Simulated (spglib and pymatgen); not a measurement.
# Y₂Ti₂S₂O₅: one structure

```yaml
crystal:
  lattice:
    - [-1.89800, 1.89800, 11.54533]
    - [1.89800, -1.89800, 11.54533]
    - [1.89800, 1.89800, -11.54533]
  atoms:
    - { symbol: Y, position: [0.66670, 0.66670, 0.00000] }
    - { symbol: Y, position: [0.33330, 0.33330, 0.00000] }
    - { symbol: Ti, position: [0.92149, 0.92149, 0.00000] }
    - { symbol: Ti, position: [0.07851, 0.07851, 0.00000] }
    - { symbol: S, position: [0.79475, 0.79475, 0.00000] }
    - { symbol: S, position: [0.20525, 0.20525, 0.00000] }
    - { symbol: O, position: [0.00000, 0.00000, 0.00000] }
    - { symbol: O, position: [0.90080, 0.40080, 0.50000] }
    - { symbol: O, position: [0.09920, 0.59920, 0.50000] }
    - { symbol: O, position: [0.40080, 0.90080, 0.50000] }
    - { symbol: O, position: [0.59920, 0.09920, 0.50000] }
```

Task: Find the space group, the conventional cell and the occupied Wyckoff positions.

Result: Tetragonal, point group 4/mmm, Pearson symbol tI22; the primitive cell holds 11 atoms. Sites, in one of the equivalent choices of origin:

Space group I4/mmm (No. 139); a = b = 3.796 Å, c = 23.091 Å, α = β = γ = 90.00°

```csv
atom,site,symmetry,x,y,z
Y,4e,4mm,0.0000,0.0000,0.3333
Ti,4e,4mm,0.0000,0.0000,0.0785
S,4e,4mm,0.0000,0.0000,0.2053
O,2a,4/mmm,0.0000,0.0000,0.0000
O,8g,2mm.,0.0000,0.5000,0.0992
```

Structure: Materials Project mp-25305, relaxed with DFT. By spglib and pymatgen, symprec 0.01 Å.
